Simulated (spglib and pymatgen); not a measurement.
Space group Immm (No. 71); a = 3.798 Å, b = 5.811 Å, c = 11.436 Å, α = β = γ = 90.00°

```json
[
 {"atom": "Ba", "site": "2a", "symmetry": "mmm", "x": "0.0000", "y": "0.0000", "z": "0.0000"},
 {"atom": "Dy", "site": "4j", "symmetry": "mm2", "x": "0.0000", "y": "0.5000", "z": "0.2033"},
 {"atom": "Ni", "site": "2c", "symmetry": "mmm", "x": "0.0000", "y": "0.0000", "z": "0.5000"},
 {"atom": "O", "site": "2d", "symmetry": "mmm", "x": "0.0000", "y": "0.5000", "z": "0.0000"},
 {"atom": "O", "site": "8l", "symmetry": "m..", "x": "0.0000", "y": "0.2401", "z": "0.3501"}
]
```

All Ni atoms are moved by 0.15 Å along [111], the rest is kept.

Q: Give the symmetry of the changed crystal and its independent sites.

A: Triclinic, point group 1 (order 1, from 8), Pearson symbol aP9. Sites in one of the equivalent settings:

Space group P1 (No. 1); a = 3.798 Å, b = 5.811 Å, c = 6.689 Å, α = 115.75°, β = 106.49°, γ = 90.00°

| atom | site | symmetry | x | y | z |
|---|---|---|---|---|---|
| Ba | 1a | 1 | 0.0000 | 0.0000 | 0.0000 |
| Dy | 1a | 1 | 0.2033 | 0.7033 | 0.4065 |
| Dy | 1a | 1 | 0.7967 | 0.2967 | 0.5935 |
| Ni | 1a | 1 | 0.5000 | 0.5000 | 0.0224 |
| O | 1a | 1 | 0.0000 | 0.5000 | 0.0000 |
| O | 1a | 1 | 0.3501 | 0.1100 | 0.7001 |
| O | 1a | 1 | 0.6499 | 0.8900 | 0.2999 |
| O | 1a | 1 | 0.3501 | 0.5901 | 0.7001 |
| O | 1a | 1 | 0.6499 | 0.4099 | 0.2999 |

The structure is the DFT-relaxed one (GGA, GGA+U or r2SCAN) of Materials Project entry mp-19416. Analysis: spglib and pymatgen, 0.01 Å.
